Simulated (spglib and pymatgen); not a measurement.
```
Mg3Si2H4O9
1.0
    5.37139     0.00000     0.00000
   -2.68569     4.65176     0.00000
    0.00000     0.00000     7.37758
Mg Si H O
3 2 4 9
Direct
  0.33145   0.00000   0.45880
  0.00000   0.33145   0.45880
  0.66855   0.66855   0.45880
  0.33333   0.66667   0.07720
  0.66667   0.33333   0.07720
  0.00000   0.00000   0.17700
  0.34950   0.34950   0.72280
  0.65050   0.00000   0.72280
  0.00000   0.65050   0.72280
  0.00000   0.00000   0.30810
  0.33333   0.66667   0.29540
  0.66667   0.33333   0.29540
  0.51145   0.00000   0.99410
  0.00000   0.51145   0.99410
  0.48855   0.48855   0.99410
  0.66465   0.00000   0.59150
  0.00000   0.66465   0.59150
  0.33535   0.33535   0.59150
```

Problem. Compute the reciprocal basis b1, b2, b3 (a_i·b_j = 2π δ_ij).

Solution. rows in 1/Å:
```
1.1698  0.6754  0.0000
0.0000  1.3507  0.0000
0.0000  0.0000  0.8517
```

Zone volume 1.346 Å⁻³.

Problem. How many irreducible k-points remain of a Γ-centred 5×5×3 mesh, with time reversal?

Solution. 12 of 75.

Coordinates from mp-23764 of the Materials Project (computed, not measured). Worked out with spglib and pymatgen to 0.01 Å.
